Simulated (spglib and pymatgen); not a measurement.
K(RuO$_{2}$)$_{4}$: a form to analyse

A powder of K(RuO₂)₄ is tetragonal.

Simulated powder pattern, Cu Kα, λ = 1.54184 Å (kinematic, ideal powder, no thermal factors, no anomalous dispersion; the 18 strongest lines at most, above 1 %, up to 2θ = 90°):

```
2θ (°)  I/Imax (%)
------  ----------
12.74           42
18.06           37
25.64          6.9
28.73           77
35.04          100
36.58           20
38.89           16
39.69           12
41.08          9.5
47.85           38
56.17           17
58.45           41
58.58           11
66.54           13
67.94           24
73.39          6.9
85.41          8.5
85.52          9.5
```

Task: Index the lines and give the lattice centring and cell parameters.

Result: Centring I, a = b = 9.8255 Å, c = 3.1515 Å, α = β = γ = 90.00°. Lines: 12.74° (110), 18.06° (200), 25.64° (220), 28.73° (130)+(310), 35.04° (121)+(211), 36.58° (400), 38.89° (330), 39.69° (301), 41.08° (420)+(240), 47.85° (411)+(141), 56.17° (600), 58.45° (251)+(521), 58.58° (002), 66.54° (132)+(312), 67.94° (541)+(451), 73.39° (730)+(370), 85.41° (811)+(181), 85.52° (602). The structure behind the pattern has space group I4/m (No. 87); the lines alone need not fix it.

Coordinates from mp-5628 of the Materials Project (computed, not measured). (spglib and pymatgen; tolerance 0.01 Å.)
